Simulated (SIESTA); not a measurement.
SIESTA 5.4.2, DFT, PBE, numerical atomic orbitals DZP, PseudoDojo PBE standard norm-conserving (rewritten from UPF to PSML): Au, long cell, atoms displaced (from the phase in space group 225, mp-81) (Au8), 8 atoms. Basis and mesh were picked for this test and aren't claimed converged.

```json
{
 "cell": "2.95, 2.95, 23.60 Å; 60, 60, 60°",
 "distance_to_the_nearest_atom": "2.85 to 2.91 Å",
 "task": "scf",
 "k mesh": "8×8×1",
 "PAO.BasisSize": "DZP",
 "PAO.EnergyShift": "0.01 Ry",
 "MeshCutoff": "300 Ry",
 "ElectronicTemperature": "1000 K",
 "MaxSCFIterations": "200",
 "SCF.DM.Tolerance": "0.0001",
 "Diag.ParallelOverK": "true",
 "SolutionMethod": "diagon (default)",
 "Diag.Algorithm": "Divide-and-Conquer (default)",
 "SCF.H.Tolerance": "0.001 eV (default)",
 "SCF.Mixer.Variant": "stable (default)",
 "k-points": "37",
 "basis_orbitals": "152",
 "electrons": "152",
 "real_space_mesh": "30×30×216"
}
```

Settings of this run: SCF.Mixer.Method = Pulay, SCF.Mixer.Weight = 0.02, SCF.Mixer.History = 6, SCF.Mix.First = true, SCF.Mix = Hamiltonian; 2 ranks.

```
iteration   FreeEng (eV)     dDmax  dHmax (eV)
---------  -------------  --------  ----------
1          -32224.311063  1.859952   13.244133
2          -32226.838515  0.047322   12.089596
3          -32246.284114  0.435429    7.171819
4          -32251.169068  0.265562    2.879789
5          -32251.531123  0.113619    1.363998
6          -32251.562641  0.013020    0.981133
7          -32251.575406  0.060280    1.038018
8          -32251.590759  0.046359    0.408210
9          -32251.604200  0.017401    0.159195
10         -32251.603327  0.002726    0.099319
11         -32251.603414  0.000457    0.097489
12         -32251.606876  0.004567    0.056787
13         -32251.607107  0.000940    0.044624
14         -32251.607067  0.001286    0.034489
15         -32251.607105  0.000185    0.034787
16         -32251.607321  0.001193    0.025226
17         -32251.607421  0.000836    0.016702
18         -32251.607470  0.000461    0.012889
19         -32251.607506  0.000786    0.006278
20         -32251.607507  0.000117    0.005468
21         -32251.607507  0.000103    0.005287
22         -32251.607506  0.000085    0.003390
23         -32251.607506  0.000053    0.003105
24         -32251.607508  0.000060    0.002726
25         -32251.607510  0.000092    0.002059
26         -32251.607511  0.000029    0.001931
27         -32251.607511  0.000025    0.001680
28         -32251.607511  0.000017    0.001524
29         -32251.607511  0.000040    0.001122
30         -32251.607511  0.000013    0.001017
31         -32251.607511  0.000022    0.000898
```

It converged after 31 SCF iterations.

**Question.** The cycle is slow. Which setting should be changed?

**Answer.** One answer among several that fit: SCF.Mixer.Weight = 0.1 (17 SCF iterations), all else kept. The other changes of this size gave: SCF.Mixer.Weight = 0.5 (18); SCF.Mixer.Weight = 0.15 (18); SCF.Mixer.Weight = 0.35 (18); SCF.Mixer.Weight = 0.05 (20); SCF.Mixer.Weight = 0.8 (38). The first change moves the result by: energy under 0.001 meV/atom, forces (largest component) 0.15 meV/Å, pressure 0.0020 GPa. Counts are of single runs.
